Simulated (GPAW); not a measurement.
Band structure of Li3Au (P1, 4 atoms in the cell).

```
Li3Au
1.0
   -2.02605     2.02605     3.80107
    2.02605    -2.02605     3.80107
    2.02605     2.02605    -3.80107
Li Au
3 1
Cartesian
 -0.00723   1.98309   1.94804
  2.03354   0.04112   1.83575
 -0.06845   0.03234   3.82707
  0.06820  -0.03049  -0.00872
```

Level of theory: PBEsol, GPAW PAW datasets PBEsol (made by gpaw-setup) (plane waves; GPAW 25.7.0).

Settings: mode = pw; ecut = 550 eV; xc = PBEsol; kpts = 7 7 8; mesh shift (steps) = 0 0 0; occupations.name = methfessel-paxton; occupations.width = 0.1 eV; occupations.order = 0; nbands = -8; convergence.density = 1e-05 e/electron; convergence.energy = 1e-05 eV/electron; symmetry.symmorphic = false; symmetry.tolerance = 0.0005; maxiter = 120.

The starting cell comes from a database of computed structures (which also holds hypothetical and non-ambient phases and stackings), without a prior relaxation at this level. Its atoms were displaced at random from the sites of space group no. 139. Spin-orbit coupling is off.

Levels in eV from the Fermi level, bands 4 to 11:
```csv
point,4,5,6,7,8,9,10,11
Γ,-4.27,-4.25,-3.97,2.44,4.09,4.14,4.97,5.43
X,-4.04,-3.71,-2.51,-0.83,-0.26,-0.19,3.33,5.73
Y,-4.06,-3.93,-3.20,-0.55,-0.37,0.00,4.71,6.29
S,-4.16,-4.08,-3.51,-1.03,-0.95,2.96,6.39,6.94
Z,-3.98,-3.93,-3.71,-2.17,1.37,1.39,5.22,7.90
S1,-4.16,-4.08,-3.51,-1.03,-0.95,2.96,6.39,6.94
N,-4.09,-4.02,-3.33,-1.97,1.94,2.80,4.33,5.92
P,-4.25,-3.71,-2.60,-0.57,-0.52,0.13,3.36,6.30
Y1,-4.07,-3.93,-3.20,-0.54,-0.37,0.01,4.70,6.27
```

Bands cross the Fermi level along this path, so the cell is metallic at this level.
